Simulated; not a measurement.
Input (HF/6-31G*):

Input for the program:
```yaml
crystal:
  periodic: [false, false, false]
  atoms:
    - {symbol: N, position_ang: [0.00000000, 0.00000000, 0.00000000]}
    - {symbol: O, position_ang: [-0.00000000, -0.00000000, -1.09122874]}
    - {symbol: O, position_ang: [0.00000000, 0.00000000, 1.09122874]}
basis:
  gaussian:
    orbitals: 6-31G*
hamiltonian:
  xc: {name: HF}
total_charge: 1
phonons: {temperatures: {t_min: 298.15, t_max: 298.15, t_step: 100}}
```

Output:

```
Functional definition: HF
integrals: 0.00 GiB planned
421 factors; integrals over basis functions are off by at most 1.4e-4 eV
mean field: 0.06 GiB planned
mean field evaluation 1: about -5540.1081 eV, gradient 3.9e1 eV
mean field evaluation 2: about -5540.1074 eV, gradient 3.9e1 eV
mean field evaluation 4: about -5542.3457 eV, gradient 2.1e0 eV
mean field evaluation 8: about -5542.3554 eV, gradient 1.3e-5 eV
mean field -5542.35536632 eV, -203.6778029689 hartree, gradient 2.5e-5 eV, S^2 0.000000; 0 other end points of the search recorded, 0 dependent functions left out
the calculation of the forces begins
reference -5542.35536632 eV, -203.6778029689 hartree; 11, 11 occupied and 34, 34 virtual orbitals, 421 factors
these checks for a lower state are left out or cut short: stability, starts, cluster_reference, orbital_swaps, neighbouring_geometries, increment
integrals: 0.00 GiB planned
421 factors; integrals over basis functions are off by at most 1.4e-4 eV
mean field: 0.06 GiB planned
mean field evaluation 16: about -5542.3553 eV, gradient 2.5e-6 eV
mean field -5542.35530331 eV, -203.6778006531 hartree, gradient 2.5e-6 eV, S^2 0.000000; 0 other end points of the search recorded, 0 dependent functions left out
the calculation of the forces begins
reference -5542.35530331 eV, -203.6778006531 hartree; 11, 11 occupied and 34, 34 virtual orbitals, 421 factors
these checks for a lower state are left out or cut short: stability, starts, cluster_reference, orbital_swaps, neighbouring_geometries, increment
integrals: 0.00 GiB planned
421 factors; integrals over basis functions are off by at most 1.4e-4 eV
mean field: 0.06 GiB planned
mean field -5542.35530331 eV, -203.6778006531 hartree, gradient 2.5e-6 eV, S^2 0.000000; 0 other end points of the search recorded, 0 dependent functions left out
the calculation of the forces begins
reference -5542.35530331 eV, -203.6778006531 hartree; 11, 11 occupied and 34, 34 virtual orbitals, 421 factors
these checks for a lower state are left out or cut short: stability, starts, cluster_reference, orbital_swaps, neighbouring_geometries, increment
integrals: 0.00 GiB planned
421 factors; integrals over basis functions are off by at most 1.4e-4 eV
mean field: 0.06 GiB planned
mean field evaluation 32: about -5542.3553 eV, gradient 2.5e-6 eV
mean field -5542.35530331 eV, -203.6778006531 hartree, gradient 2.5e-6 eV, S^2 0.000000; 0 other end points of the search recorded, 0 dependent functions left out
the calculation of the forces begins
reference -5542.35530331 eV, -203.6778006531 hartree; 11, 11 occupied and 34, 34 virtual orbitals, 421 factors
these checks for a lower state are left out or cut short: stability, starts, cluster_reference, orbital_swaps, neighbouring_geometries, increment
integrals: 0.00 GiB planned
421 factors; integrals over basis functions are off by at most 1.4e-4 eV
mean field: 0.06 GiB planned
mean field -5542.35530331 eV, -203.6778006531 hartree, gradient 2.5e-6 eV, S^2 0.000000; 0 other end points of the search recorded, 0 dependent functions left out
the calculation of the forces begins
reference -5542.35530331 eV, -203.6778006531 hartree; 11, 11 occupied and 34, 34 virtual orbitals, 421 factors
these checks for a lower state are left out or cut short: stability, starts, cluster_reference, orbital_swaps, neighbouring_geometries, increment
integrals: 0.00 GiB planned
421 factors; integrals over basis functions are off by at most 1.4e-4 eV
mean field: 0.06 GiB planned
mean field -5542.35457804 eV, -203.6777740000 hartree, gradient 2.5e-6 eV, S^2 0.000000; 0 other end points of the search recorded, 0 dependent functions left out
the calculation of the forces begins
reference -5542.35457804 eV, -203.6777740000 hartree; 11, 11 occupied and 34, 34 virtual orbitals, 421 factors
these checks for a lower state are left out or cut short: stability, starts, cluster_reference, orbital_swaps, neighbouring_geometries, increment
integrals: 0.00 GiB planned
421 factors; integrals over basis functions are off by at most 1.4e-4 eV
mean field: 0.06 GiB planned
mean field -5542.35457804 eV, -203.6777740000 hartree, gradient 2.5e-6 eV, S^2 0.000000; 0 other end points of the search recorded, 0 dependent functions left out
the calculation of the forces begins
reference -5542.35457804 eV, -203.6777740000 hartree; 11, 11 occupied and 34, 34 virtual orbitals, 421 factors
these checks for a lower state are left out or cut short: stability, starts, cluster_reference, orbital_swaps, neighbouring_geometries, increment
integrals: 0.00 GiB planned
421 factors; integrals over basis functions are off by at most 1.4e-4 eV
mean field: 0.06 GiB planned
mean field evaluation 64: about -5542.3554 eV, gradient 2.5e-6 eV
mean field -5542.35535057 eV, -203.6778023901 hartree, gradient 2.4e-6 eV, S^2 0.000000; 0 other end points of the search recorded, 0 dependent functions left out
the calculation of the forces begins
reference -5542.35535057 eV, -203.6778023901 hartree; 11, 11 occupied and 34, 34 virtual orbitals, 421 factors
these checks for a lower state are left out or cut short: stability, starts, cluster_reference, orbital_swaps, neighbouring_geometries, increment
integrals: 0.00 GiB planned
421 factors; integrals over basis functions are off by at most 1.4e-4 eV
mean field: 0.06 GiB planned
mean field -5542.35535057 eV, -203.6778023901 hartree, gradient 2.4e-6 eV, S^2 0.000000; 0 other end points of the search recorded, 0 dependent functions left out
the calculation of the forces begins
reference -5542.35535057 eV, -203.6778023901 hartree; 11, 11 occupied and 34, 34 virtual orbitals, 421 factors
these checks for a lower state are left out or cut short: stability, starts, cluster_reference, orbital_swaps, neighbouring_geometries, increment
integrals: 0.00 GiB planned
421 factors; integrals over basis functions are off by at most 1.4e-4 eV
mean field: 0.06 GiB planned
mean field -5542.35535057 eV, -203.6778023901 hartree, gradient 2.4e-6 eV, S^2 0.000000; 0 other end points of the search recorded, 0 dependent functions left out
the calculation of the forces begins
reference -5542.35535057 eV, -203.6778023901 hartree; 11, 11 occupied and 34, 34 virtual orbitals, 421 factors
these checks for a lower state are left out or cut short: stability, starts, cluster_reference, orbital_swaps, neighbouring_geometries, increment
integrals: 0.00 GiB planned
421 factors; integrals over basis functions are off by at most 1.4e-4 eV
mean field: 0.06 GiB planned
mean field -5542.35535057 eV, -203.6778023901 hartree, gradient 2.4e-6 eV, S^2 0.000000; 0 other end points of the search recorded, 0 dependent functions left out
the calculation of the forces begins
reference -5542.35535057 eV, -203.6778023901 hartree; 11, 11 occupied and 34, 34 virtual orbitals, 421 factors
these checks for a lower state are left out or cut short: stability, starts, cluster_reference, orbital_swaps, neighbouring_geometries, increment
integrals: 0.00 GiB planned
421 factors; integrals over basis functions are off by at most 1.4e-4 eV
mean field: 0.06 GiB planned
mean field evaluation 96: about -5542.3549 eV, gradient 2.5e-6 eV
mean field -5542.35489995 eV, -203.6777858302 hartree, gradient 2.5e-6 eV, S^2 0.000000; 0 other end points of the search recorded, 0 dependent functions left out
the calculation of the forces begins
reference -5542.35489995 eV, -203.6777858302 hartree; 11, 11 occupied and 34, 34 virtual orbitals, 421 factors
these checks for a lower state are left out or cut short: stability, starts, cluster_reference, orbital_swaps, neighbouring_geometries, increment
integrals: 0.00 GiB planned
421 factors; integrals over basis functions are off by at most 1.4e-4 eV
mean field: 0.06 GiB planned
mean field -5542.35491820 eV, -203.6777865008 hartree, gradient 2.5e-6 eV, S^2 0.000000; 0 other end points of the search recorded, 0 dependent functions left out
the calculation of the forces begins
reference -5542.35491820 eV, -203.6777865008 hartree; 11, 11 occupied and 34, 34 virtual orbitals, 421 factors
Total energy: -5542.35536632 eV, -203.6778029689 hartree
Atom 0 at     0.000000     0.000000     0.000000 Å, force    -0.000000     0.000000    -0.000000 eV/Å
Atom 1 at    -0.000000    -0.000000    -1.091229 Å, force     0.000000    -0.000000    -0.002324 eV/Å
Atom 2 at     0.000000     0.000000     1.091229 Å, force     0.000000    -0.000000     0.002324 eV/Å
Dipole moment:     0.000000     0.000000     0.000000 e Å
Vibrations: 750.24 750.24 1682.32 2653.51 cm⁻¹, zero-point energy 0.361806 eV
```

The blocks after the first are displaced geometries, from whose forces the wavenumbers follow.

The dipole moment of an ion depends on the origin.
